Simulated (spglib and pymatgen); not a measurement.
```cif
data_B18Co36Sm3
_chemical_formula_sum 'Sm3 Co36 B18'
_space_group_name_H-M_alt 'R-3m :H'
_space_group_IT_number 166
_space_group_name_Hall '-R 3 2"'
_cell_length_a 9.41298
_cell_length_b 9.41298
_cell_length_c 7.43275
_cell_angle_alpha 90.000
_cell_angle_beta 90.000
_cell_angle_gamma 120.000
loop_
_atom_site_label
_atom_site_type_symbol
_atom_site_symmetry_multiplicity
_atom_site_Wyckoff_symbol
_atom_site_fract_x
_atom_site_fract_y
_atom_site_fract_z
_atom_site_occupancy
Sm1 Sm 3 a 0.00000 0.00000 0.00000 1
Co1 Co 18 g 0.36730 0.36730 0.50000 1
Co2 Co 18 h 0.09037 0.18073 0.36710 1
B1 B 18 h 0.18579 0.37159 0.04673 1
```

Problem. Describe the stacking of atomic layers parallel to (012) and the surface mesh of an ideal cut.

Solution. Surface mesh 5.973 Å × 9.413 Å, angle 90.0°, area 56.22 Å². The stacking repeats (up to a lateral shift) every 3.382 Å. Layers (atoms within 0.1 Å grouped), per mesh:

```json
[
 {"layer": "1", "height (Å)": "0.02", "atoms": "Co4", "gap to next (Å)": "0.35"},
 {"layer": "2", "height (Å)": "0.37", "atoms": "B", "gap to next (Å)": "0.24"},
 {"layer": "3", "height (Å)": "0.60", "atoms": "B", "gap to next (Å)": "0.35"},
 {"layer": "4", "height (Å)": "0.95", "atoms": "Co4", "gap to next (Å)": "0.92"},
 {"layer": "5", "height (Å)": "1.87", "atoms": "B2 Co", "gap to next (Å)": "0.30"},
 {"layer": "6", "height (Å)": "2.18", "atoms": "Co2 Sm", "gap to next (Å)": "0.30"},
 {"layer": "7", "height (Å)": "2.48", "atoms": "Co B2", "gap to next (Å)": "0.92"}
]
```

The structure is the DFT-relaxed one (GGA, GGA+U or r2SCAN) of Materials Project entry mp-1105798. Analysis: spglib and pymatgen, 0.01 Å.
